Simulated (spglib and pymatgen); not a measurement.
```
CELL_PARAMETERS angstrom
     -2.27543     2.27543     5.17608
      2.27543    -2.27543     5.17608
      2.27543     2.27543    -5.17608
ATOMIC_POSITIONS crystal
  Sr 0.00000 0.00000 0.00000
  Ge 0.62133 0.62133 0.00000
  Ge 0.37867 0.37867 0.00000
  Au 0.75000 0.25000 0.50000
  Au 0.25000 0.75000 0.50000
```

### Question
Give the reciprocal lattice vectors (with 2π) and the volume of the Brillouin zone.

### Answer
rows in 1/Å:
```
0.0000  1.3807  0.6069
1.3807  0.0000  0.6069
1.3807  1.3807  0.0000
```

Zone volume 2.314 Å⁻³.

### Question
Reduce the Γ-centred 8×8×8 Monkhorst–Pack mesh by symmetry and time reversal: how many points are left?

### Answer
59 of 512.

The structure is the DFT-relaxed one (GGA, GGA+U or r2SCAN) of Materials Project entry mp-13918. (spglib and pymatgen; tolerance 0.01 Å.)
